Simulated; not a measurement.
Species: BNH, charge 1, singlet. A triplet may lie lower; no result for it is given here. BNH+ (parent SMILES [B]=N, singlet).
B3LYP-D3(BJ)/def2-TZVP minimum from the program:
```xyz
3

B      0.0000     0.0000    -0.8158
N      0.0000     0.0000     0.3836
H      0.0000     0.0000     1.3940
```
Charge +1, spin multiplicity 1.

Hartree-Fock and CCSD(T) correlation energies in hartree. Open shells are spin-unrestricted; no spin-orbit coupling. Correlated methods leave the cores frozen. No relativity. The restricted determinant of HBN+ (parent SMILES [B]=N, singlet) is unstable towards broken spin symmetry in at least one set run. The spin of HBN+ (parent SMILES [B]=N, singlet) was assumed, and the state is the lowest solution found for it.

| basis | X | E(HF) | E(corr, CCSD(T)) |
|---|---|---|---|
| cc-pVTZ | 3 | -79.24607 | -0.29180 |
| cc-pVQZ | 4 | -79.25191 | -0.30789 |
| cc-pV5Z | 5 | -79.25303 | withheld |

Question: Fit E(corr) = E∞ + A/X³ to X = 3 and 4, predict X = 5, and compare with the run.

Answer: A = (-0.29180 - (-0.30789))/(1/27 - 1/64) = 0.7514; E∞ = -0.30789 - A/64 = -0.31963; at X = 5, E∞ + A/125 = -0.31362. The run gave -0.31316, 0.46 mEh above the prediction. The same form on X = 4 and 5 gives E∞ = -0.31869, 0.94 mEh above the first estimate.
